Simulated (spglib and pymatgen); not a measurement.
```cif
data_Ga12Mn4Zr6
_chemical_formula_sum 'Zr6 Mn4 Ga12'
_space_group_name_H-M_alt 'Pmmn :1'
_space_group_IT_number 59
_space_group_name_Hall 'P 2 2ab -1ab'
_cell_length_a 5.40316
_cell_length_b 8.75473
_cell_length_c 7.71834
_cell_angle_alpha 90.000
_cell_angle_beta 90.000
_cell_angle_gamma 90.000
loop_
_space_group_symop_operation_xyz
  'x, y, z'
  '-x, -y, z'
  'x+1/2, -y+1/2, -z'
  '-x+1/2, y+1/2, -z'
  '-x+1/2, -y+1/2, -z'
  'x+1/2, y+1/2, -z'
  '-x, y, z'
  'x, -y, z'
loop_
_atom_site_label
_atom_site_type_symbol
_atom_site_symmetry_multiplicity
_atom_site_Wyckoff_symbol
_atom_site_fract_x
_atom_site_fract_y
_atom_site_fract_z
_atom_site_occupancy
Zr1 Zr 4 e 0.00000 0.28069 0.15294 1
Zr2 Zr 2 a 0.00000 0.00000 0.71990 1
Mn1 Mn 4 d 0.25000 0.25000 0.50000 1
Ga1 Ga 4 e 0.50000 0.18694 0.23607 1
Ga2 Ga 2 a 0.00000 0.00000 0.36749 1
Ga3 Ga 2 b 0.00000 0.50000 0.43609 1
Ga4 Ga 4 f 0.23968 0.00000 0.04351 1
```

Task: Describe the stacking of atomic layers parallel to (001) and the surface mesh of an ideal cut.

Result: Surface mesh 5.403 Å × 8.755 Å, angle 90.0°, area 47.30 Å². The stacking repeats (up to a lateral shift) every 7.718 Å. Layers (atoms within 0.1 Å grouped), per mesh:

```tsv
layer	height (Å)	atoms	gap to next (Å)
1	0.00	Zr2	0.64
2	0.64	Ga2	0.34
3	0.98	Zr	0.67
4	1.66	Ga	0.53
5	2.19	Ga	0.49
6	2.68	Mn4	0.49
7	3.17	Ga	0.53
8	3.70	Ga	0.67
9	4.38	Zr	0.34
10	4.72	Ga2	0.64
11	5.36	Zr2	0.84
12	6.20	Ga2	0.67
13	6.87	Ga2	0.84
```

Structure: Materials Project mp-1191025, relaxed with DFT. By spglib and pymatgen, symprec 0.01 Å.
